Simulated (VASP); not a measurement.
# Bi2SO2: what each functional gives for the gap, part 3 of 3

How does the band gap of Bi2SO2 depend on the functional? The starting structure is a computed structure from the Materials Project. The atoms were first relaxed with LDA in that cell, in a run that isn't shown, and the relaxed structure is the one below. Meshes and data sets differ where the inputs say so.

VASP 6.6.1.

Results so far: LDA 0.760 eV; PBE 0.861 eV; r2SCAN 1.192 eV; TB-mBJ 1.596 eV; LDA + spin-orbit coupling 0.580 eV.

**7. Bands with r2SCAN + spin-orbit coupling**

Level of this step: r2SCAN, spin-orbit coupling; plane waves and PAW (Bi_d, S, O) (VASP).

INCAR reads:

```
SYSTEM = Bi2SO2
PREC = Accurate
ENCUT = 460
EDIFF = 1E-06
NELM = 100
ISMEAR = 0
SIGMA = 0.03
LREAL = .FALSE.
ALGO = Normal
METAGGA = R2SCAN
LASPH = .TRUE.
LNONCOLLINEAR = .TRUE.
MAGMOM = 0 0 0 0 0 0 0 0 0 0 0 0 0 0 0 0 0 0 0 0 0 0 0 0 0 0 0 0 0 0
NBANDS = 118
GGA_COMPAT = .FALSE.
LSORBIT = .TRUE.
LORBIT = 11
LWAVE = .FALSE.
LCHARG = .FALSE.
KPAR = 8
NCORE = 2
```

POSCAR reads:

```
Bi2SO2
1.0
    3.8772959500      0.0000000000      0.0000000000
    0.0000000000     11.9636884400      0.0000000000
    0.0000000000      0.0000000000      3.8426028900
Bi S O
4 2 4
Direct
    0.0808930746      0.3560691186      0.0000000000
    0.9191069254      0.6439308814      0.0000000000
    0.5808930746      0.1439308814      0.5000000000
    0.4191069254      0.8560691186      0.5000000000
    0.5000000000      0.5000000000      0.5000000000
    0.0000000000      0.0000000000      0.0000000000
    0.0590215159      0.2491246133      0.5000000000
    0.9409784841      0.7508753867      0.5000000000
    0.5590215159      0.2508753867      0.0000000000
    0.4409784841      0.7491246133      0.0000000000
```

KPOINTS reads:

```
Automatic mesh
0
Gamma
6 2 6
0 0 0
```

KPOINTS_OPT reads:

```
Line mode
8
Line-mode
Reciprocal
  0.00000000   0.00000000   0.00000000 GAMMA
  0.00000000   0.00000000   0.50000000 X

  0.00000000   0.00000000   0.50000000 X
  0.50000000   0.00000000   0.50000000 S

  0.50000000   0.00000000   0.50000000 S
  0.50000000   0.00000000   0.00000000 Y

  0.50000000   0.00000000   0.00000000 Y
  0.00000000   0.00000000   0.00000000 GAMMA

  0.00000000   0.00000000   0.00000000 GAMMA
  0.00000000   0.50000000   0.00000000 Z

  0.00000000   0.50000000   0.00000000 Z
  0.00000000   0.50000000   0.50000000 U

  0.00000000   0.50000000   0.50000000 U
  0.50000000   0.50000000   0.50000000 R

  0.50000000   0.50000000   0.50000000 R
  0.50000000   0.50000000   0.00000000 T

  0.50000000   0.50000000   0.00000000 T
  0.00000000   0.50000000   0.00000000 Z

  0.50000000   0.00000000   0.00000000 Y
  0.50000000   0.50000000   0.00000000 T

  0.00000000   0.50000000   0.50000000 U
  0.00000000   0.00000000   0.50000000 X

  0.50000000   0.00000000   0.50000000 S
  0.50000000   0.50000000   0.50000000 R
```

Potentials, in the order of the species: Bi_d, S and O (PBE family, release 64).

On the command line:

```bash
$ mpirun -np 16 vasp_ncl
```

The log of the run:

```text
[... set-up lines as in an earlier step ...]
 entering main loop
       N       E                     dE             d eps       ncg     rms          rms(c)
DAV:   1     0.110060264071E+04    0.11006E+04   -0.42740E+04  7552   0.186E+03
DAV:   2    -0.455442995406E+02   -0.11461E+04   -0.11073E+04  7704   0.551E+02
DAV:   3    -0.293433878234E+03   -0.24789E+03   -0.23197E+03  8562   0.254E+02
DAV:   4    -0.318245082034E+03   -0.24811E+02   -0.24094E+02  9128   0.766E+01
[...]
DAV:  13    -0.286276214094E+03   -0.24065E-03   -0.32244E-04  8440   0.905E-02    0.267E-02
DAV:  14    -0.286276223740E+03   -0.96461E-05   -0.30449E-05 11304   0.298E-02    0.141E-02
DAV:  15    -0.286276224581E+03   -0.84094E-06   -0.19440E-06  6976   0.903E-03
   1 F= -.28627622E+03 E0= -.28627622E+03  d E =-.576409E-18  mag=     0.0000    -0.0000    -0.0000
 Start KPOINTS_OPT (optional k-point list driver)
k-point batch [1-32\96]
       N       E                     dE             ncg
DAV:   1     0.235368362949E+05   -0.36746E+05     7552
DAV:   2    -0.134153665218E+05   -0.36952E+05     7672
DAV:   3    -0.212424981373E+05   -0.78271E+04     8568
DAV:   4    -0.220124571081E+05   -0.76996E+03     9072
[...]
DAV:   9    -0.220494669315E+05   -0.38324E-04    10008
DAV:  10    -0.220494669326E+05   -0.10245E-05     5872
DAV:  11    -0.220494669328E+05   -0.25192E-06     5344
[...]
k-point batch [65-96\96]
       N       E                     dE             ncg
DAV:   1     0.234405642045E+05   -0.47982E+05     7552
DAV:   2    -0.135196942788E+05   -0.36960E+05     7696
DAV:   3    -0.212871598957E+05   -0.77675E+04     8568
DAV:   4    -0.220479797872E+05   -0.76082E+03     9112
[...]
DAV:   9    -0.220838743088E+05   -0.43437E-04    10016
DAV:  10    -0.220838743101E+05   -0.13521E-05     5960
DAV:  11    -0.220838743104E+05   -0.25943E-06     5600
```

The job ended after 29 min (16 MPI ranks of AMD EPYC 7R43, shared host; peak memory 14 GiB).

Parts of OUTCAR (step 7):

```text
  Total        0.8092392      0.8637132      0.8380564      0.0000000      0.0000000      0.0000000
  in kB        7.2739100      7.7635540      7.5329356      0.0000000      0.0000000      0.0000000
  external PRESSURE =       7.5234665 kB  Pullay stress =       0.0000000 kB

 POSITION                                       TOTAL-FORCE (eV/Angst)
 -----------------------------------------------------------------------------------
      0.31365      4.25990      0.00000         0.068866      0.171520      0.000000
      3.56365      7.70379      0.00000        -0.068866     -0.171520      0.000000
      2.25229      1.72194      1.92130         0.068866     -0.171520     -0.000000
      1.62500     10.24174      1.92130        -0.068866      0.171520      0.000000
      1.93865      5.98184      1.92130         0.000000      0.000000      0.000000
      0.00000      0.00000      0.00000         0.000000      0.000000      0.000000
      0.22884      2.98045      1.92130        -0.058255     -0.008765      0.000000
      3.64845      8.98324      1.92130         0.058255      0.008765      0.000000
      2.16749      3.00139      0.00000        -0.058255      0.008765      0.000000
      1.70980      8.96229      0.00000         0.058255     -0.008765     -0.000000
 -----------------------------------------------------------------------------------
    total drift:                                0.000000      0.000000      0.000000

  FREE ENERGIE OF THE ION-ELECTRON SYSTEM (eV)
  ---------------------------------------------------
  free  energy   TOTEN  =      -286.2762245810 eV

  energy  without entropy=     -286.2762245810  energy(sigma->0) =     -286.27622458

 magnetization (z)
# of ion       s       p       d       tot
------------------------------------------
    1        0.000  -0.000  -0.000   0.000
    2        0.000  -0.000  -0.000   0.000
    3       -0.000   0.000   0.000  -0.000
    4       -0.000   0.000   0.000  -0.000
    5        0.000   0.000   0.000   0.000
    6       -0.000  -0.000   0.000  -0.000
    7        0.000  -0.000   0.000   0.000
    8        0.000  -0.000   0.000   0.000
    9       -0.000   0.000   0.000  -0.000
   10       -0.000   0.000   0.000  -0.000
--------------------------------------------------
tot          0.000   0.000   0.000   0.000

[... 4 parts as in an earlier step ...]

[... 1 further part left out ...]
[key lines of the parts left out:]
E-fermi :   6.6228
```

r2SCAN + spin-orbit coupling gives a least gap of 0.990 eV, and a least direct gap of 1.362 eV. The least gap is -0.202 eV from that of r2SCAN.

**8. Bands with TB-mBJ + spin-orbit coupling**

INCAR, as its differences from that of step 7:

```diff
@@ -4,3 +4,3 @@
 EDIFF = 1E-06
-NELM = 100
+NELM = 150
 ISMEAR = 0
@@ -9,3 +9,3 @@
 ALGO = Normal
-METAGGA = R2SCAN
+METAGGA = MBJ
 LASPH = .TRUE.
```

POSCAR is that of step 7.

KPOINTS is that of step 7.

KPOINTS_OPT is that of step 7.

On the command line:

```bash
$ mpirun -np 16 vasp_ncl
```

The log of the run:

```text
[... set-up lines as in an earlier step ...]
 entering main loop
       N       E                     dE             d eps       ncg     rms          rms(c)
DAV:   1     0.621531954234E+04    0.62153E+04   -0.41636E+04  7552   0.181E+03
DAV:   2     0.510942414846E+04   -0.11059E+04   -0.10670E+04  7704   0.535E+02
DAV:   3     0.487020992460E+04   -0.23921E+03   -0.22455E+03  8550   0.246E+02
DAV:   4     0.484575250373E+04   -0.24457E+02   -0.23717E+02  9272   0.749E+01
[...]
DAV:  82     0.485693769973E+04   -0.13583E-02   -0.29396E-07  3992   0.378E-03    0.159E-03
DAV:  83     0.485693708739E+04   -0.61234E-03   -0.35806E-07  3992   0.305E-03    0.175E-03
DAV:  84     0.485693636129E+04   -0.72610E-03   -0.11155E-07  3992   0.222E-03    0.385E-04
 hard stop encountered!  aborting job ...
 -----------------------------------------------------------------------------
|                                                                             |
|           W    W    AA    RRRRR   N    N  II  N    N   GGGG   !!!           |
[...]
|           W    W  A    A  R    R  N    N  II  N    N   GGGG   !!!           |
|                                                                             |
|     The electronic self-consistency was not achieved in the given           |
|     number of steps (NELM). The forces and other quantities evaluated       |
|     might not be reliable so examine the results carefully. If you find     |
|     spurious results, we suggest increasing NELM, if you were close to      |
|     convergence or switching to a different ALGO or adjusting the           |
|     density mixing parameters otherwise.                                    |
|                                                                             |
 -----------------------------------------------------------------------------

 soft stop encountered!  aborting job ...
   1 F= 0.48569364E+04 E0= 0.48569364E+04  d E =-.721578E-22  mag=     0.0000     0.0000    -0.0000
 Start KPOINTS_OPT (optional k-point list driver)
k-point batch [1-32\96]
       N       E                     dE             ncg
DAV:   1     0.244131882086E+05   -0.35870E+05     7552
DAV:   2    -0.118234820061E+05   -0.36237E+05     7728
DAV:   3    -0.194486248897E+05   -0.76251E+04     8606
DAV:   4    -0.201549551905E+05   -0.70633E+03     8944
```

Wall time 31 min (16 MPI ranks).

The run was stopped at its time limit.

**9. Comparison**

```
                       level            ended  gap (eV)  least direct gap (eV)   mesh  core minutes
                         LDA        converged      0.76                  1.095  6×2×6          37.9
                         PBE        converged     0.861                  1.219  6×2×6          40.0
                      r2SCAN        converged     1.192                  1.568  6×2×6         121.0
                      TB-mBJ        converged     1.596                  1.989  6×2×6         112.0
   LDA + spin-orbit coupling        converged      0.58                  0.912  6×2×6         114.0
r2SCAN + spin-orbit coupling        converged      0.99                  1.362  6×2×6         466.0
TB-mBJ + spin-orbit coupling  cut off by time         -                      -  6×2×6         497.0
```

Core minutes are wall time times ranks of the run shown, on a shared host.

**10. Summary of results**

- gap, LDA: 0.760 eV
- gap, PBE: 0.861 eV
- gap, r2SCAN: 1.192 eV
- gap, TB-mBJ: 1.596 eV
- gap, LDA + spin-orbit coupling: 0.580 eV
- gap, r2SCAN + spin-orbit coupling: 0.990 eV

**Reading.** Without spin-orbit coupling the gap of Bi2SO2 runs from 0.760 eV (LDA) to 1.596 eV (TB-mBJ). Spin-orbit coupling changes the LDA gap by -0.180 eV. Spin-orbit coupling changes the r2SCAN gap by -0.202 eV. These are gaps between Kohn-Sham or generalised Kohn-Sham levels of a static lattice, without excitons or temperature. No result to use came from TB-mBJ + spin-orbit coupling. Further runs on this material are not shown.

[Lines on the potential files, build, host, timing and source positions are cut from VASP's logs without a mark.]

[Logs are printed without paths, hosts, clocks, repeated set-up lines and the standing remarks that a program may print on its own settings, such as how far it seeks lower states.]

[Hosts, paths, dates, database ids (printed as entryN), source tags and the programs' standing remarks are cut or masked in the printed files.]
